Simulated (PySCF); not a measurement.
Gas-phase reaction: 2 Si2H5 → SiH4 + 3 SiH2

Computed with PySCF (xtb for GFN2) and rigid-rotor harmonic-oscillator thermochemistry at 1 bar. † marks an energy on the PBE0/def2-TZVP geometry and frequencies; other levels use their own. MP2 freezes the core. Open shells (unrestricted): Si2H5 (multiplicity 2); the rest are closed-shell singlets. GFN2 has no spin-polarisation term. B3LYP is the form with VWN-RPA correlation. Si2H5: computed as isolated molecules; such fragments, hydroxides, amides, oligomers or adducts are transient or little studied in the gas. MP2 isn't extrapolated to the basis-set limit; its ΔH°(298 K) is 401.7 kJ in def2-SVP and 410.6 kJ in def2-TZVPP. The harmonic model lacks anharmonicity and excited electronic states, which grow with temperature; levels with a mode under 35 cm⁻¹ are left out. Internal rotation in Si2H5 is treated as a harmonic vibration of one conformer, which makes the entropy rough.

ΔH° and ΔS° at 298 K: B3LYP/def2-TZVP† 364 kJ, 243 J/K; GFN2-xTB 250 kJ, 234 J/K; MP2/def2-SVP† 402 kJ, 243 J/K.

With the heat capacities included, give log10 K (1 bar) at 800, 1000, 1200, 1400, 1600 K from B3LYP/def2-TZVP†, GFN2-xTB, MP2/def2-SVP†.


```
T (K)  B3LYP/def2-TZVP†  GFN2-xTB  MP2/def2-SVP†
-----  ----------------  --------  -------------
800               -11.4      -4.5          -13.8
1000               -6.8      -1.4           -8.8
1200               -3.8       0.6           -5.4
1400               -1.7       2.0           -3.1
1600               -0.1       3.0           -1.4
```
